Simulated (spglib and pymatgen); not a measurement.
# Co$_{21}$(B$_{3}$Sb)$_{2}$ in Fm-3m

```cif
data_B24Co84Sb8
_chemical_formula_sum 'Co84 B24 Sb8'
_space_group_name_H-M_alt 'Fm-3m'
_space_group_IT_number 225
_space_group_name_Hall '-F 4 2 3'
_cell_length_a 10.54265
_cell_length_b 10.54265
_cell_length_c 10.54265
_cell_angle_alpha 90.000
_cell_angle_beta 90.000
_cell_angle_gamma 90.000
loop_
_atom_site_label
_atom_site_type_symbol
_atom_site_symmetry_multiplicity
_atom_site_Wyckoff_symbol
_atom_site_fract_x
_atom_site_fract_y
_atom_site_fract_z
_atom_site_occupancy
Co1 Co 4 a 0.00000 0.00000 0.00000 1
Co2 Co 32 f 0.38359 0.38359 0.38359 1
Co3 Co 48 h 0.00000 0.16692 0.16692 1
B1 B 24 e 0.00000 0.00000 0.27644 1
Sb1 Sb 8 c 0.25000 0.25000 0.25000 1
```

Question: Decompose the zone-centre vibrations into irreducible representations and say which are IR or Raman active.

Answer: Point group m-3m, 29 atoms in the primitive cell, 87 modes. Γ = 3A1g + A2g + 4Eg + 4T1g + 6T2g + 2A2u + 2Eu + 9T1u + 4T2u. Acoustic: T1u. IR active: 8T1u. Raman active: 3A1g + 4Eg + 6T2g. Silent: A2g + 4T1g + 2A2u + 2Eu + 4T2u. (Labels as in phonopy's character tables, standard setting.)

Structure: Materials Project mp-505544, relaxed with DFT. Worked out with spglib and pymatgen to 0.01 Å.
